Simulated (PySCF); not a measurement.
Gas-phase reaction: SrF2 ⇌ SrF + F

Computed with PySCF (xtb for GFN2) and rigid-rotor harmonic-oscillator thermochemistry at 1 bar. 'Table' is the NASA 1993 thermochemical table (part measured, part estimated). † marks an energy on the PBE0/def2-TZVP geometry and frequencies; other levels use their own. MP2 and CCSD(T) freeze the core. Open shells (unrestricted): SrF (multiplicity 2), F (multiplicity 2, electronic degeneracy 6); the rest are closed-shell singlets. GFN2 has no spin-polarisation term. Spin-orbit splitting is ignored; it lowers the true energy and changes the entropy of F. Sr: scalar-relativistic def2 core potential, no spin-orbit coupling. MP2 isn't extrapolated to the basis-set limit; its ΔH°(298 K) is 539.4 kJ in def2-SVP and 564.5 kJ in def2-TZVPP. CCSD(T) isn't extrapolated to the basis-set limit; its ΔH°(298 K) is 510.5 kJ in def2-SVP and 533.2 kJ in def2-TZVPP. The harmonic model lacks anharmonicity and excited electronic states, which grow with temperature; levels with a mode under 35 cm⁻¹ are left out. Soft modes under 120 cm⁻¹ make the harmonic entropy rough for SrF2. The table's entry may be an old estimate for SrF2, SrF (not checked at source).

ΔH° and ΔS° at 298 K: table 551 kJ, 107 J/K; CCSD(T)/def2-SVP† 511 kJ, 113 J/K; GFN2-xTB 374 kJ, 110 J/K; M06-2X/def2-TZVP† 547 kJ, 113 J/K; MP2/def2-TZVPP† 564 kJ, 113 J/K.

### Question
With the heat capacities included, give log10 K at 500, 1200, 1400, 1600, 1800 K for each.

### Answer
```
T (K)  table  CCSD(T)/def2-SVP†  GFN2-xTB  M06-2X/def2-TZVP†  MP2/def2-TZVPP†
-----  -----  -----------------  --------  -----------------  ---------------
500    -51.9              -47.4     -33.3              -51.2            -53.1
1200   -18.3              -16.3     -10.5              -17.9            -18.6
1400   -14.9              -13.1      -8.2              -14.5            -15.1
1600   -12.3              -10.7      -6.4              -11.9            -12.5
1800   -10.3               -8.9      -5.1               -9.9            -10.4
```
Ten kJ in ΔG° is worth 1.04 decades in K at 500 K and 0.29 at 1800 K. Holding ΔH° and ΔS° at their 298 K values would give -10.4 (table), -8.9 (CCSD(T)/def2-SVP†), -5.1 (GFN2-xTB) at 1800 K.
